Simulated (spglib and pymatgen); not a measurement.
Data:

```yaml
crystal:
  lattice:
    - [0.00000, 5.09014, 5.09014]
    - [5.09014, 0.00000, 5.09014]
    - [5.09014, 5.09014, 0.00000]
  atoms:
    - { symbol: Tb, position: [0.62500, 0.62500, 0.12500] }
    - { symbol: Tb, position: [0.62500, 0.12500, 0.62500] }
    - { symbol: Tb, position: [0.62500, 0.62500, 0.62500] }
    - { symbol: Tb, position: [0.12500, 0.62500, 0.62500] }
    - { symbol: Ru, position: [0.12500, 0.12500, 0.62500] }
    - { symbol: Ru, position: [0.12500, 0.62500, 0.12500] }
    - { symbol: Ru, position: [0.12500, 0.12500, 0.12500] }
    - { symbol: Ru, position: [0.62500, 0.12500, 0.12500] }
    - { symbol: O, position: [0.75000, 0.75000, 0.75000] }
    - { symbol: O, position: [0.50000, 0.50000, 0.50000] }
    - { symbol: O, position: [0.03845, 0.46155, 0.03845] }
    - { symbol: O, position: [0.78845, 0.21155, 0.21155] }
    - { symbol: O, position: [0.46155, 0.03845, 0.46155] }
    - { symbol: O, position: [0.21155, 0.78845, 0.78845] }
    - { symbol: O, position: [0.03845, 0.03845, 0.46155] }
    - { symbol: O, position: [0.21155, 0.78845, 0.21155] }
    - { symbol: O, position: [0.46155, 0.46155, 0.03845] }
    - { symbol: O, position: [0.78845, 0.21155, 0.78845] }
    - { symbol: O, position: [0.46155, 0.03845, 0.03845] }
    - { symbol: O, position: [0.21155, 0.21155, 0.78845] }
    - { symbol: O, position: [0.03845, 0.46155, 0.46155] }
    - { symbol: O, position: [0.78845, 0.78845, 0.21155] }
```

What is the symmetry of this crystal? Give space group, standard cell and sites.

Cubic, point group m-3m, Pearson symbol cF88; the primitive cell holds 22 atoms. Sites, in one of the equivalent choices of origin:

Space group Fd-3m, origin choice 1 (No. 227); a = b = c = 10.180 Å, α = β = γ = 90.00°

```json
[
 {"atom": "Tb", "site": "16c", "symmetry": ".-3m", "x": "0.1250", "y": "0.1250", "z": "0.1250"},
 {"atom": "Ru", "site": "16d", "symmetry": ".-3m", "x": "0.6250", "y": "0.6250", "z": "0.6250"},
 {"atom": "O", "site": "8a", "symmetry": "-43m", "x": "0.0000", "y": "0.0000", "z": "0.0000"},
 {"atom": "O", "site": "48f", "symmetry": "2.mm", "x": "0.0000", "y": "0.0000", "z": "0.2885"}
]
```

The structure is the DFT-relaxed one (GGA, GGA+U or r2SCAN) of Materials Project entry mp-15161. Worked out with spglib and pymatgen to 0.01 Å.
